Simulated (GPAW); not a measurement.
**CdTe (F-43m): G0W0 on several meshes in GPAW**

How does the mesh move the gap of CdTe (F-43m)?

Program: GPAW 26.7.0. Level of theory: LDA and many-body steps on it, plane waves. Results are calculated unless marked as measured.

The database entry behind the starting cell differs from later determinations by our own check (an axis about 1.1 % short against later determinations), so it need not match the best structure at ambient conditions.

## 1. The structure

Symmetry: F-43m, No. 216, cubic system. The conventional cell has a = 6.410 Å, b = 6.410 Å, c = 6.410 Å, α = 90.00°, β = 90.00°, γ = 90.00°. Nearest to Cd lie 4 Te at 2.78 Å. Nearest to Te lie 4 Cd at 2.78 Å. Farther neighbours and most contacts between anions are not listed.

Structure file:

```
Cd Te
1.0
     0.00000    3.20500    3.20500
     3.20500    0.00000    3.20500
     3.20500    3.20500    0.00000
Cd Te
1 1
Cartesian
  0.0000 0.0000 0.0000
  1.6025 1.6025 1.6025
```

The cell and positions come from the Crystallography Open Database and are kept as given unless a step says otherwise. Spin-orbit coupling is left out unless a step names it.

## 2. Empty states on the mesh, 4×4×4 mesh, 786 bands

This step: GPAW 26.7.0; DFT, LDA, plane waves, PAW.

The sums over transitions need many empty states on a uniform mesh; this step solves for them.

The input, run.py:

```python
import json
import numpy as np
from gpaw.mpi import world
from gpaw import GPAW

calc = GPAW('gs.gpw').fixed_density(kpts={'size': (4, 4, 4), 'gamma': True},
    parallel={'domain': 1, 'band': 1},
    txt='nscf.txt')
calc.diagonalize_full_hamiltonian(nbands=786)
calc.write('full.gpw', mode='all')
res = {}
kpts = calc.get_ibz_k_points()
res['kpts'] = kpts
res['eigenvalues'] = [calc.get_eigenvalues(kpt=k) for k in range(len(kpts))]
res['n_electrons'] = calc.get_number_of_electrons()

if world.rank == 0:
    with open('result.json', 'w') as f:
        json.dump(res, f, default=lambda x: x.tolist())
```

Run with:

```sh
$ mpirun -n 8 gpaw python run.py
```

Numbers of over 12 decimals in the logs are rounded to 6 here.

The program printed:

```text
Diagonalizing LCAO Hamiltonian
Converting LCAO to pw mode
convergence criteria:
- Maximum integral of absolute [eigenst]ate change: 4e-08 eV^2 / valence electron
maximum number of iterations: 100

SCF iterations
|iter     |     time |      energy | eigst |  dens |
|iter:   1|  |             | +0.72 |       |
|iter:   2|  |             | -0.36 |       |
|iter:   3|  |             | -2.09 |       |
|iter:   4|  |             | -3.36 |       |
|iter:   5|  |             | -4.64 |       |
|iter:   6|  |             | -5.83 |       |
|iter:   7|  |             | -6.99 |       |
|iter:   8|  |             | -7.59c|       |
SCF steps: 8
  __  _  _
 | _ |_)|_||  |
 |__||  | ||/\| - 26.7.0

Input parameters:
  mode=PW(ecut=450.000000),
  convergence={'density': 1e-06, 'bands': -3},
  gpts=array([24, 24, 24]),
  kpts=MonkhorstPack(size=(4, 4, 4), gamma=True),
  maxiter=100,
  nbands=16,
  occupations=Occupations(name='fermi-dirac', width=0.001, fixmagmom=False),
  parallel={'domain': 1, 'band': 1},
  xc=XC(name='LDA')
Matrix size: 1411x1411
# Writing to full.gpw (mode='all')
  [... matrices ...]

timing:  # [seconds]
  Total: 3.739  # ━━━━━━━━━━━━━━━━━━━━━━━━━━━━━━━━━━━━━━━━━━━━━━━━━━━━━━━━━━━
```

Wall time 6.2 s (8 MPI ranks of Arm Neoverse V2, shared host); peak memory 2.4 GiB; 48 s of CPU time.

Numbers from this step:

| Property | Result |
| --- | --- |
| gap | 0.6080 eV |
| k of the valence top | 0, 0, 0 |
| k of the conduction bottom | 0, 0, 0 |
| least direct gap | 0.6080 eV |
| k points computed | 8 |
| lowest point of the top converged band, above the valence top | 288.3022 eV |

On this mesh the gap is 0.608 eV.

## 3. 4×4×4

G0W0 replaces the xc potential by the self-energy, built once from these orbitals. Only a window of levels is corrected, while the sums run over the empty bands that the input names.

This step: G0W0 on LDA, plane waves, PAW.

The input, run.py:

```python
import json
import numpy as np
from gpaw.mpi import world
from gpaw.response.g0w0 import G0W0

gw = G0W0('full.gpw',
    filename='gw',
    kpts=[0],
    bands=(7, 11),
    ecut=90,
    nbands=127,
    integrate_gamma='WS',
    ppa=True)
gw.calculate()
res = {mode: {k: v for k, v in r.items() if k != 'sigma_eskwn'}
       for mode, r in gw.all_results.items()}

if world.rank == 0:
    with open('result.json', 'w') as f:
        json.dump(res, f, default=lambda x: x.tolist())
```

Run with:

```sh
$ mpirun -n 8 gpaw python run.py
```

The program printed:

```text
Using integrator: PointIntegrator
FrequencyGridDescriptor(from 0.000+0.000j to 0.000+27.211j eV, 2 points)
Nonperiodic BCs:  [False False False]
Using integrator: PointIntegrator
FrequencyGridDescriptor(from 0.000+0.000j to 0.000+27.211j eV, 2 points)
Nonperiodic BCs:  [False False False]
  ___  _ _ _
 |   || | | |
 | | || | | |
 |__ ||_____|
 |___|

BZ k-points: Symmetries present (total): 24

  [... matrices ...]
64 k-points: 4 x 4 x 4 Monkhorst-Pack grid + [1/8,1/8,1/8]
8 k-points in the irreducible part of the Brillouin zone
       k-points in crystal coordinates                weights
   0:     0.00000000    0.00000000    0.00000000          1/64
   1:     0.25000000    0.25000000    0.00000000          6/64
   2:     0.25000000    0.25000000    0.25000000          8/64
   3:     0.50000000    0.25000000   -0.25000000          6/64
   4:     0.50000000    0.25000000    0.25000000         12/64
   5:     0.50000000    0.50000000    0.00000000          3/64
   6:     0.50000000    0.50000000    0.25000000         24/64
   7:     0.50000000    0.50000000    0.50000000          4/64

Distributing spins, k-points and bands (1 x 1 x 4) over 8 processes
Number of blocks: 1

Quasi particle states:
k-points (IBZ indices): [0]
Band range: (7, 11)
  [... matrices ...]
Computational parameters:
Plane wave cut-off: 90 eV
Number of bands: 127
Coulomb cutoff: None
Broadening: 0.1 eV

fxc modes: GW
Kernel: RPA
Using Godby-Needs plasmon-pole approximation:
  Fitting energy: i*E0, E0 = 1.000 Hartree
Summing all q:

Calculating screened Coulomb potential
No Coulomb truncation
FrequencyGridDescriptor(from 0.000+0.000j to 0.000+27.211j eV, 2 points)
Removing empty qpoint cache files...

Calculating chi0 body with:
    Ground state adapter containing:
    Number of spins: 1
    Number of kpoints: 64
    Number of irreducible kpoints: 8
    Number of completely occupied states: 9
    Number of partially occupied states: 9
    Occupied states memory: 1.8984375 M / cpu

    Linear response parametrization:
    q_c: [0.0, 0.0, 0.0]
    Number of frequency points: 2
    Planewave cutoff: 90.0
    Number of bands: 127
    Number of planewaves: 137
    Broadening (eta): 1e-06
    comm.size: 8
    kncomm.size: 8
    blockcomm.size: 1

    Memory estimate of potentially large arrays:
        chi0_wGG: 0.572784 M / cpu
Integrating chi0 body.

Symmetries of q_c:
    Direct symmetries (Uq -> q): 24
    Indirect symmetries (TUq -> q): 24
In total 48 allowed symmetries.

  [... matrices ...]
8 groups of equivalent kpoints. 87.5% reduction.

Integral kind: response function
Integrating chi0 head and wings.

Symmetries of q_c:
    Direct symmetries (Uq -> q): 24
    Indirect symmetries (TUq -> q): 24
In total 48 allowed symmetries.

  [... matrices ...]
8 groups of equivalent kpoints. 87.5% reduction.

Integral kind: response function wings

Calculating chi0 body with:
    Ground state adapter containing:
    Number of spins: 1
    Number of kpoints: 64
    Number of irreducible kpoints: 8
    Number of completely occupied states: 9
    Number of partially occupied states: 9
    Occupied states memory: 1.8984375 M / cpu

    Linear response parametrization:
[... the further q-points ...]

Results:
f:      Occupation numbers
eps:     KS-eigenvalues [eV]
vxc:     KS vxc [eV]
exx:     Exact exchange [eV]
sigma:   Self-energies [eV]
dsigma:  Self-energy derivatives
Z:       Renormalization factors
qp:      QP-energies [eV]

k-point 0 (0): (0.000, 0.000, 0.000)                GW
band       f     eps     vxc     exx   sigma  dsigma       Z      qp
                                                                   GW
   7   1.000   3.777 -16.571 -18.178   1.427  -0.263   0.792   3.636
   8   1.000   3.777 -16.571 -18.178   1.427  -0.263   0.792   3.636
   9   0.000   4.385 -13.972  -9.625  -3.374  -0.243   0.804   5.167
  10   0.000   8.267 -11.406  -6.804  -4.020  -0.254   0.797   8.731
```

Run time: 16 s. Hardware: 8 MPI ranks; peak memory 2.4 GiB; 2.2 min of CPU time.

This step gave:

- G0W0 gap on the points computed: 1.531 eV
- least direct G0W0 gap on the computed points: 1.531 eV
- Z at the valence top: 0.7921
- Z at the conduction bottom: 0.8042
- starting gap on the mesh: 0.6080 eV
- k of the valence top: 0, 0, 0
- k of the conduction bottom: 0, 0, 0

The gap on the mesh goes from 0.61 eV to 1.53 eV, a correction of +0.92 eV.

## 4. Empty states on the mesh, 6×6×6 mesh, 137 bands

This step: DFT, LDA, plane waves, PAW.

The input, run.py:

```python
import json
import numpy as np
from gpaw.mpi import world
from gpaw import GPAW

calc = GPAW('gs.gpw').fixed_density(kpts={'size': (6, 6, 6), 'gamma': True},
    parallel={'domain': 1, 'band': 1},
    txt='nscf.txt')
calc.diagonalize_full_hamiltonian(nbands=137)
calc.write('full.gpw', mode='all')
res = {}
kpts = calc.get_ibz_k_points()
res['kpts'] = kpts
res['eigenvalues'] = [calc.get_eigenvalues(kpt=k) for k in range(len(kpts))]
res['n_electrons'] = calc.get_number_of_electrons()

if world.rank == 0:
    with open('result.json', 'w') as f:
        json.dump(res, f, default=lambda x: x.tolist())
```

Run with:

```sh
$ mpirun -n 8 gpaw python run.py
```

The program printed:

```text
Diagonalizing LCAO Hamiltonian
Converting LCAO to pw mode
convergence criteria:
- Maximum integral of absolute [eigenst]ate change: 4e-08 eV^2 / valence electron
maximum number of iterations: 100

SCF iterations
|iter     |     time |      energy | eigst |  dens |
|iter:   1|  |             | +0.71 |       |
|iter:   2|  |             | -0.51 |       |
|iter:   3|  |             | -2.08 |       |
|iter:   4|  |             | -3.38 |       |
|iter:   5|  |             | -4.64 |       |
|iter:   6|  |             | -5.77 |       |
|iter:   7|  |             | -6.91 |       |
|iter:   8|  |             | -7.69c|       |
SCF steps: 8
  __  _  _
 | _ |_)|_||  |
 |__||  | ||/\| - 26.7.0

Input parameters:
  mode=PW(ecut=450.000000),
  convergence={'density': 1e-06, 'bands': -3},
  gpts=array([24, 24, 24]),
  kpts=MonkhorstPack(size=(6, 6, 6), gamma=True),
  maxiter=100,
  nbands=16,
  occupations=Occupations(name='fermi-dirac', width=0.001, fixmagmom=False),
  parallel={'domain': 1, 'band': 1},
  xc=XC(name='LDA')
Matrix size: 1431x1431
# Writing to full.gpw (mode='all')
  [... matrices ...]

timing:  # [seconds]
  Total: 5.938  # ━━━━━━━━━━━━━━━━━━━━━━━━━━━━━━━━━━━━━━━━━━━━━━━━━━━━━━━━━━━
```

Wall time 8.7 s (8 MPI ranks); peak memory 2.5 GiB; 69 s of CPU time.

Numbers from this step:

| Property | Result |
| --- | --- |
| gap | 0.6080 eV |
| k of the valence top | 0, 0, 0 |
| k of the conduction bottom | 0, 0, 0 |
| least direct gap | 0.6080 eV |
| k points computed | 16 |
| lowest point of the top converged band, above the valence top | 79.8902 eV |

On this mesh the gap is 0.608 eV.

## 5. 6×6×6

This step: G0W0 on LDA, plane waves, PAW.

The input, run.py:

```python
import json
import numpy as np
from gpaw.mpi import world
from gpaw.response.g0w0 import G0W0

gw = G0W0('full.gpw',
    filename='gw',
    kpts=[0],
    bands=(7, 11),
    ecut=90,
    nbands=127,
    integrate_gamma='WS',
    ppa=True)
gw.calculate()
res = {mode: {k: v for k, v in r.items() if k != 'sigma_eskwn'}
       for mode, r in gw.all_results.items()}

if world.rank == 0:
    with open('result.json', 'w') as f:
        json.dump(res, f, default=lambda x: x.tolist())
```

Run with:

```sh
$ mpirun -n 8 gpaw python run.py
```

The program printed:

```text
Using integrator: PointIntegrator
FrequencyGridDescriptor(from 0.000+0.000j to 0.000+27.211j eV, 2 points)
Nonperiodic BCs:  [False False False]
Using integrator: PointIntegrator
FrequencyGridDescriptor(from 0.000+0.000j to 0.000+27.211j eV, 2 points)
Nonperiodic BCs:  [False False False]
  ___  _ _ _
 |   || | | |
 | | || | | |
 |__ ||_____|
 |___|

BZ k-points: Symmetries present (total): 24

  [... matrices ...]
216 k-points: 6 x 6 x 6 Monkhorst-Pack grid + [1/12,1/12,1/12]
16 k-points in the irreducible part of the Brillouin zone
       k-points in crystal coordinates                weights
   0:     0.00000000    0.00000000    0.00000000          1/216
   1:     0.16666667    0.16666667    0.00000000          6/216
   2:     0.16666667    0.16666667    0.16666667          8/216
[...]
9:     0.50000000    0.33333333   -0.16666667         12/216
          ...
  15:     0.50000000    0.50000000    0.50000000          4/216

Distributing spins, k-points and bands (1 x 1 x 4) over 8 processes
Number of blocks: 1

Quasi particle states:
k-points (IBZ indices): [0]
Band range: (7, 11)
  [... matrices ...]
Computational parameters:
Plane wave cut-off: 90 eV
Number of bands: 127
Coulomb cutoff: None
Broadening: 0.1 eV

fxc modes: GW
Kernel: RPA
Using Godby-Needs plasmon-pole approximation:
  Fitting energy: i*E0, E0 = 1.000 Hartree
Summing all q:

Calculating screened Coulomb potential
No Coulomb truncation
FrequencyGridDescriptor(from 0.000+0.000j to 0.000+27.211j eV, 2 points)
Removing empty qpoint cache files...

Calculating chi0 body with:
    Ground state adapter containing:
    Number of spins: 1
    Number of kpoints: 216
    Number of irreducible kpoints: 16
    Number of completely occupied states: 9
    Number of partially occupied states: 9
    Occupied states memory: 1.8984375 M / cpu

    Linear response parametrization:
    q_c: [1.3877787807814457e-17, 1.3877787807814457e-17, 1.3877787807814457e-17]
    Number of frequency points: 2
    Planewave cutoff: 90.0
    Number of bands: 127
    Number of planewaves: 137
    Broadening (eta): 1e-06
    comm.size: 8
    kncomm.size: 8
    blockcomm.size: 1

    Memory estimate of potentially large arrays:
        chi0_wGG: 0.572784 M / cpu
Integrating chi0 body.

Symmetries of q_c:
    Direct symmetries (Uq -> q): 24
    Indirect symmetries (TUq -> q): 24
In total 48 allowed symmetries.

  [... matrices ...]
16 groups of equivalent kpoints. 92.592593% reduction.

Integral kind: response function
Integrating chi0 head and wings.

Symmetries of q_c:
    Direct symmetries (Uq -> q): 24
    Indirect symmetries (TUq -> q): 24
In total 48 allowed symmetries.

  [... matrices ...]
16 groups of equivalent kpoints. 92.592593% reduction.

Integral kind: response function wings

Calculating chi0 body with:
    Ground state adapter containing:
    Number of spins: 1
    Number of kpoints: 216
    Number of irreducible kpoints: 16
    Number of completely occupied states: 9
    Number of partially occupied states: 9
[... the further q-points ...]

Results:
f:      Occupation numbers
eps:     KS-eigenvalues [eV]
vxc:     KS vxc [eV]
exx:     Exact exchange [eV]
sigma:   Self-energies [eV]
dsigma:  Self-energy derivatives
Z:       Renormalization factors
qp:      QP-energies [eV]

k-point 0 (0): (0.000, 0.000, 0.000)                GW
band       f     eps     vxc     exx   sigma  dsigma       Z      qp
                                                                   GW
   7   1.000   3.777 -16.571 -18.010   1.253  -0.259   0.794   3.630
   8   1.000   3.777 -16.571 -18.010   1.253  -0.259   0.794   3.630
   9   0.000   4.385 -13.972  -9.920  -3.086  -0.239   0.807   5.164
  10   0.000   8.267 -11.406  -6.844  -3.952  -0.251   0.799   8.755
```

It took 66 s on 8 MPI ranks; peak memory 2.6 GiB; 8.8 min of CPU time.

Numbers from this step:

- G0W0 gap on the points computed: 1.534 eV
- least direct G0W0 gap on the computed points: 1.534 eV
- Z at the valence top: 0.7943
- Z at the conduction bottom: 0.8071
- starting gap on the mesh: 0.6080 eV
- k of the valence top: 0, 0, 0
- k of the conduction bottom: 0, 0, 0

Against G0W0 in GPAW (4×4×4 mesh, 127 bands, screening to 90 eV, Godby-Needs plasmon pole), the gap moves by +0.002 eV.

## 6. Side by side

Times are wall times on 8 MPI ranks of Arm Neoverse V2, shared host, good to a factor of about two.

```tsv
run	mesh	bands	screening cutoff (eV)	DFT gap (eV)	gap on the mesh (eV)	direct (eV)	time
4×4×4	4×4×4	127	90	0.608	1.531	1.531	16 s
6×6×6	6×6×6	127	90	0.608	1.534	1.534	66 s
```

## 7. Summary of results

| Property | Result |
| --- | --- |
| 4×4×4 | 1.531 eV |
| 6×6×6 | 1.534 eV |
| known limits | not at the basis limit; no spin-orbit coupling; coarse k mesh |

6×6×6: +0.002 eV against 4×4×4. Bands and cutoff are finite, so the gap is not at the basis limit. The miss can reach some tenths of an eV and take either sign; the mesh is an error of its own. These stock PAW sets were not made for GW; the filled d or f shell of Te lies in the frozen core, which bears on start and correction. In the G0W0 runs levels were corrected at 1 k point alone, so a gap called «on the mesh» is the least over those, and an edge elsewhere would be missed. The 4×4×4 mesh is coarse for this cell, which bears on the long-range parts of exchange and screening. The many-body steps are scalar-relativistic: spin-orbit coupling is not in them.

[Paths, hosts, dates, memory and timing lines, banners, echoed tables and standing remarks are left out of the program output.]

[Logs are printed without paths, hosts, clocks, repeated set-up lines and the standing remarks that a program may print on its own settings, such as how far it seeks lower states.]

[Runs of the session that timed out or met a known fault of the program may be left out.]

[Hosts, paths, dates, database ids (printed as entryN), source tags and the programs' standing remarks are cut or masked in the printed files.]
